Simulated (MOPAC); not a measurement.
MOPAC input (PM3):

```
PM3 1SCF UHF MS=0.5 GEO-OK AUX(PRECISION=9) THREADS=1
C4H10N

C    -0.47405395 1    1.39894466 1   -0.52796361 1
C    -0.38599760 1   -0.11682684 1   -0.36366009 1
C    -1.69857906 1   -0.70324892 1    0.15235700 1
C     0.77242340 1   -0.49729897 1    0.55823938 1
N     2.04993320 1   -0.10331456 1    0.03528619 1
H     0.47302132 1    1.80536197 1   -0.88334974 1
H    -0.71205540 1    1.87670751 1    0.42747603 1
H    -1.25512898 1    1.67197360 1   -1.24004050 1
H    -0.16764896 1   -0.55589574 1   -1.34301878 1
H    -1.64837683 1   -1.79156365 1    0.23414033 1
H    -2.52648541 1   -0.45563346 1   -0.51416390 1
H    -1.94133398 1   -0.30465751 1    1.14173879 1
H     0.77057344 1   -1.58650621 1    0.73666695 1
H     0.61509119 1   -0.05136855 1    1.55677763 1
H     2.76005442 1   -0.37463558 1    0.72293372 1
```

From the output:

```
                                                       MOPAC v23.2.5 Linux

          FINAL HEAT OF FORMATION =         11.42164 KCAL/MOL =      47.78813 KJ/MOL

          COSMO AREA              =        125.93 SQUARE ANGSTROMS
          COSMO VOLUME            =        115.47 CUBIC ANGSTROMS

          IONIZATION POTENTIAL    =         10.282067 EV
          ALPHA SOMO LUMO (EV)    =        -10.444  3.023
          BETA  SOMO LUMO (EV)    =        -10.282  0.352
          NO. OF ALPHA ELECTRONS  =         16
          NO. OF BETA  ELECTRONS  =         15
          MOLECULAR WEIGHT        =         72.1297         POINT GROUP:  C1

          MOLECULAR DIMENSIONS (Angstroms)

            Atom       Atom       Distance
            H    15    H    11     5.42996
            H    10    H     6     3.90012
            H    12    H     9     2.69239

          SCF CALCULATIONS        =          1

   ATOM   CHEMICAL          X               Y               Z
  NUMBER   SYMBOL      (ANGSTROMS)     (ANGSTROMS)     (ANGSTROMS)

     1       C         -0.47405395  *   1.39894466  *  -0.52796361  *
     2       C         -0.38599760  *  -0.11682684  *  -0.36366009  *
     3       C         -1.69857906  *  -0.70324892  *   0.15235700  *
     4       C          0.77242340  *  -0.49729897  *   0.55823938  *
     5       N          2.04993320  *  -0.10331456  *   0.03528619  *
     6       H          0.47302132  *   1.80536197  *  -0.88334974  *
     7       H         -0.71205540  *   1.87670751  *   0.42747603  *
     8       H         -1.25512898  *   1.67197360  *  -1.24004050  *
     9       H         -0.16764896  *  -0.55589574  *  -1.34301878  *
    10       H         -1.64837683  *  -1.79156365  *   0.23414033  *
    11       H         -2.52648541  *  -0.45563346  *  -0.51416390  *
    12       H         -1.94133398  *  -0.30465751  *   1.14173879  *
    13       H          0.77057344  *  -1.58650621  *   0.73666695  *
    14       H          0.61509119  *  -0.05136855  *   1.55677763  *
    15       H          2.76005442  *  -0.37463558  *   0.72293372  *

                             CARTESIAN COORDINATES

   1    C       -0.474053950     1.398944660    -0.527963610
   2    C       -0.385997600    -0.116826840    -0.363660090
   3    C       -1.698579060    -0.703248920     0.152357000
   4    C        0.772423400    -0.497298970     0.558239380
   5    N        2.049933200    -0.103314560     0.035286190
   6    H        0.473021320     1.805361970    -0.883349740
   7    H       -0.712055400     1.876707510     0.427476030
   8    H       -1.255128980     1.671973600    -1.240040500
   9    H       -0.167648960    -0.555895740    -1.343018780
  10    H       -1.648376830    -1.791563650     0.234140330
  11    H       -2.526485410    -0.455633460    -0.514163900
  12    H       -1.941333980    -0.304657510     1.141738790
  13    H        0.770573440    -1.586506210     0.736666950
  14    H        0.615091190    -0.051368550     1.556777630
  15    H        2.760054420    -0.374635580     0.722933720

           Empirical Formula: C4 H10 N  =    15 atoms

      MOLECULAR POINT GROUP   :   C1

          ALPHA EIGENVALUES
 -38.64232 -29.80536 -27.31697 -22.22424 -19.49550 -16.50675 -16.21121 -15.14000
 -14.38731 -13.68843 -13.12738 -12.59209 -12.35081 -11.82024 -10.75839 -10.44432
   3.02338   3.44317   3.50428   3.75028   3.98957   4.05371   4.18564   4.38488
   4.51811   4.56031   4.92917   5.03093   5.07101   5.32214

           BETA EIGENVALUES
 -38.61053 -29.59594 -27.31347 -21.94940 -19.32038 -16.38083 -16.01366 -15.07828
 -14.12547 -13.47817 -13.07613 -12.51509 -12.34295 -11.74085 -10.28207   0.35242
   3.13826   3.56340   3.62355   3.78003   4.04238   4.11601   4.24636   4.39298
   4.52302   4.56715   4.97325   5.03404   5.09637   5.45783

              NET ATOMIC CHARGES AND DIPOLE CONTRIBUTIONS

  ATOM NO.   TYPE          CHARGE      No. of ELECS.   s-Pop       p-Pop
    1          C          -0.108652        4.1087     1.13980     2.96885
    2          C          -0.079916        4.0799     1.17343     2.90648
    3          C          -0.109289        4.1093     1.14032     2.96897
    4          C          -0.081088        4.0811     1.16825     2.91284
    5          N          -0.105236        5.1052     1.66371     3.44152
    6          H           0.057053        0.9429     0.94295
    7          H           0.033890        0.9661     0.96611
    8          H           0.039049        0.9610     0.96095
    9          H           0.069289        0.9307     0.93071
   10          H           0.037889        0.9621     0.96211
   11          H           0.043592        0.9564     0.95641
   12          H           0.037232        0.9628     0.96277
   13          H           0.055677        0.9443     0.94432
   14          H           0.055139        0.9449     0.94486
   15          H           0.055371        0.9446     0.94463
 DIPOLE           X         Y         Z       TOTAL
 POINT-CHG.    -0.400    -0.155     0.189     0.469
 HYBRID        -0.149    -0.683     1.342     1.513
 SUM           -0.549    -0.837     1.531     1.829

          ATOMIC ORBITAL ELECTRON POPULATIONS

     Atom    s        px        py        pz
    1  C   1.13980   1.01908   0.94349   1.00629
    2  C   1.17343   0.93828   0.97162   0.99659
    3  C   1.14032   0.96697   0.99667   1.00533
    4  C   1.16825   0.94617   0.98968   0.97700
    5  N   1.66371   1.00826   1.11184   1.32142
    6  H   0.94295
    7  H   0.96611
    8  H   0.96095
    9  H   0.93071
   10  H   0.96211
   11  H   0.95641
   12  H   0.96277
   13  H   0.94432
   14  H   0.94486
   15  H   0.94463

                    (SZ)    =    0.500000
                    (S**2)  =    0.753702

          ATOMIC ORBITAL SPIN POPULATIONS

    Atom   Total    s     px     py     pz
         Atomic
    1  C -0.0003 -0.000  0.000 -0.000  0.000
    2  C  0.0054  0.001  0.002  0.001  0.002
    3  C -0.0010 -0.000 -0.001 -0.000 -0.000
    4  C -0.0793 -0.010 -0.019 -0.030 -0.021
    5  N  0.9955  0.015  0.036  0.750  0.195
    6  H -0.0002 -0.000
    7  H  0.0001  0.000
    8  H  0.0001  0.000
    9  H -0.0009 -0.001
   10  H  0.0000  0.000
   11  H  0.0001  0.000
   12  H  0.0001  0.000
   13  H  0.0560  0.056
   14  H  0.0530  0.053
   15  H -0.0284 -0.028

 **********************
 *                    *
 * JOB ENDED NORMALLY *
 *                    *
 **********************

 == MOPAC DONE ==
```

The geometry given is a B3LYP-D3(BJ)/def2-TZVP minimum.
